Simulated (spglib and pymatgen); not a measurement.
Space group F-43m (No. 216); a = b = c = 8.323 Å, α = β = γ = 90.00°

```json
[
 {"atom": "Ba", "site": "4c", "symmetry": "-43m", "x": "0.2500", "y": "0.2500", "z": "0.2500"},
 {"atom": "Sr", "site": "4d", "symmetry": "-43m", "x": "0.7500", "y": "0.7500", "z": "0.7500"},
 {"atom": "In", "site": "4a", "symmetry": "-43m", "x": "0.0000", "y": "0.0000", "z": "0.0000"},
 {"atom": "Sb", "site": "4b", "symmetry": "-43m", "x": "0.5000", "y": "0.5000", "z": "0.5000"},
 {"atom": "O", "site": "24f", "symmetry": "2.mm", "x": "0.0000", "y": "0.0000", "z": "0.2594"}
]
```

**Question.** Expand the sites to the full conventional cell.

**Answer.** 40 atoms, in fractional coordinates:

```tsv
atom	x	y	z
Ba	0.2500	0.2500	0.2500
Ba	0.2500	0.7500	0.7500
Ba	0.7500	0.2500	0.7500
Ba	0.7500	0.7500	0.2500
Sr	0.2500	0.2500	0.7500
Sr	0.2500	0.7500	0.2500
Sr	0.7500	0.2500	0.2500
Sr	0.7500	0.7500	0.7500
In	0.0000	0.0000	0.0000
In	0.0000	0.5000	0.5000
In	0.5000	0.0000	0.5000
In	0.5000	0.5000	0.0000
Sb	0.0000	0.0000	0.5000
Sb	0.0000	0.5000	0.0000
Sb	0.5000	0.0000	0.0000
Sb	0.5000	0.5000	0.5000
O	0.0000	0.0000	0.2594
O	0.0000	0.0000	0.7406
O	0.0000	0.2406	0.5000
O	0.0000	0.2594	0.0000
O	0.0000	0.5000	0.2406
O	0.0000	0.5000	0.7594
O	0.0000	0.7406	0.0000
O	0.0000	0.7594	0.5000
O	0.2406	0.0000	0.5000
O	0.2406	0.5000	0.0000
O	0.2594	0.0000	0.0000
O	0.2594	0.5000	0.5000
O	0.5000	0.0000	0.2406
O	0.5000	0.0000	0.7594
O	0.5000	0.2406	0.0000
O	0.5000	0.2594	0.5000
O	0.5000	0.5000	0.2594
O	0.5000	0.5000	0.7406
O	0.5000	0.7406	0.5000
O	0.5000	0.7594	0.0000
O	0.7406	0.0000	0.0000
O	0.7406	0.5000	0.5000
O	0.7594	0.0000	0.5000
O	0.7594	0.5000	0.0000
```

Structure: Materials Project mp-1519864, relaxed with DFT. Worked out with spglib and pymatgen to 0.01 Å.
